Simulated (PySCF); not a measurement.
Computed shifts of a molecule C2H7GaO, PySCF with PBE/pcSseg-1, GIAO, gas phase, atoms alike by connectivity averaged where their shifts nearly agree, in ppm (number of nuclei): ¹H: 5.99 (1), 4.93 (1), 1.47 (3), 1.19 (2). ¹³C: 18.1 (1), 13.0 (1). References: ¹H against TMS (σ = 31.49 ppm); ¹³C against TMS (σ = 182.0 ppm); ¹⁷O against H2O (σ = 334.3 ppm), references at their B3LYP-D3(BJ)/def2-TZVP geometries, non-relativistic. Coordinates come from a B3LYP-D3(BJ)/def2-SVP optimisation. Other conformers were not sampled.

Identify the compound among the candidates.
A. [CH3][Ga]([CH3])[OH]
B. C[O][GaH][CH3]
C. C[CH2][GaH][OH]
D. CC[O][GaH2]

C, C[CH2][GaH][OH]
